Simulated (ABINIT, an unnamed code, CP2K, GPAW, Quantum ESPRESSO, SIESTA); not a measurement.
## SrAuO₂ (P1, 8 atoms in the cell) computed with different codes at matched settings

Self-consistent single point.

```xyz
8
Lattice="3.5848 -4.9821 0.0000 3.5848 4.9821 0.0000 -0.0020 0.0000 3.6716" Properties=species:S:1:pos:R:3 pbc="T T T"
Sr     1.8757    -2.3816    -0.0297
Sr     1.8557     2.4507     0.0527
Au     0.0021    -0.0247     1.8875
Au     3.6114    -0.0328     1.7894
O      3.4871    -2.0170     1.7274
O      3.6665     2.0297     1.8941
O      5.2254     0.0197     2.9669
O      1.7791    -0.0440     0.7266
```

All programs got the same cell, k-point mesh and kind of occupations (some realise fixed ones as a very narrow smearing) (in the unnamed code's words: kpoints.mp_grid.grid = 3 3 5; scf.occupations.method = fixed); potentials, basis and cutoffs are each program's usual ones.

```
code                                                                                                                                 model  pressure (GPa)  largest force (eV/Å)  gap on the mesh (eV)       cutoff
----------------  ------------------------------------------------------------------------------------------------------------------------  --------------  --------------------  --------------------  -----------
GPAW                                                                         LDA (Perdew-Wang 92), GPAW PAW datasets LDA (gpaw-data 1.0.1)               –                 2.134                 1.560       950 eV
CP2K                                                  LDA (Pade form), GPW, DZVP-MOLOPT-SR-GTH basis, GTH-PADE potentials (GTH_POTENTIALS)           -5.89                 2.168                 1.612  grid 500 Ry
ABINIT                                                     LDA (PW92), norm-conserving pseudopotentials (PseudoDojo nc-sr-04 LDA standard)           -9.62                 2.045                 1.533        42 Ha
Quantum ESPRESSO                                                                       LDA (PZ), GBRV 1.5 ultrasoft (LDA) pseudopotentials           -9.00                 2.070                 1.578        40 Ry
SIESTA            LDA PW92, numerical atomic orbitals DZP, PseudoDojo LDA standard norm-conserving potentials (rewritten from UPF to PSML)           -7.72                 2.068                 1.546  grid 300 Ry
unnamed                                                                                                LDA (PW92), PAW files made with PBE           -9.69                 2.040                 1.551      default
```

Size of the force on each atom (eV/Å): Sizes of forces hide their directions.

```tsv
code	Sr1	Sr2	Au3	Au4	O5	O6	O7	O8
GPAW	0.832	0.100	0.593	1.800	1.368	0.621	2.134	1.071
CP2K	0.870	0.112	0.661	1.910	1.561	0.634	2.168	0.918
ABINIT	0.797	0.105	0.517	1.631	1.086	0.765	2.045	1.294
Quantum ESPRESSO	0.806	0.104	0.548	1.705	1.167	0.708	2.070	1.222
SIESTA	1.250	0.138	0.523	1.753	1.656	0.593	2.068	1.103
unnamed code	0.799	0.105	0.521	1.633	1.100	0.748	2.040	1.277
```

A dash marks a value that a program does not give, or that is left out as unsure.

Gaps are read on the mesh. Another mesh or the band path gives a smaller gap, so these values are not converged in the mesh.

The spread over the programs that give each value: pressure within 3.80 GPa; largest force within 0.128 eV/Å; gap on the mesh within 0.079 eV.

The starting cell comes from a database of computed structures (which also holds hypothetical and non-ambient phases and stackings), without a prior relaxation at this level. Its atoms were displaced at random from the sites of space group no. 12. On the unnamed code's run: Spin-orbit coupling is off. In the base run, with a pressure of about -9 GPa the cell is away from its equilibrium volume at this level. In the base run, forces exceed 1 eV/Å.

### Question
Why do the programs differ, and what cannot be compared?

### Answer
Differences of this kind can come from the potentials, where these differ, and from what each basis and cutoff leave unconverged. The valence holds different numbers of electrons (GPAW 66, CP2K 66, ABINIT 82, Quantum ESPRESSO 66, SIESTA 82, the unnamed code 82). The zero of total energies and Fermi levels follows the potentials and each program's conventions, so they are not compared here. CP2K and SIESTA use small atom-centred bases, whose incompleteness enters pressures, forces and empty levels differently from a plane-wave cutoff. The unnamed code's pressure is given at a fixed set of plane waves, as the other plane-wave codes print theirs; with its correction for the finite basis it is -9.35 GPa (the shift of 0.34 GPa shows how far the cutoff is from converged). The pressure of GPAW is left out: its cutoff lies under the one at which its stress was checked. The same LDA comes in different parametrisations, which differ slightly. In the pressure, CP2K (by 3.73) and SIESTA (by 1.90) lie more than 1 GPa from the median of the plane-wave programs. In the force vectors, GPAW (by 0.401), CP2K (by 0.644), ABINIT (by 0.100) and SIESTA (by 0.555) lie more than 0.08 eV/Å from the median of the plane-wave programs.

Left out of this page: FLEUR (stopped by limits of time or memory).

Keys are those of the unnamed code.
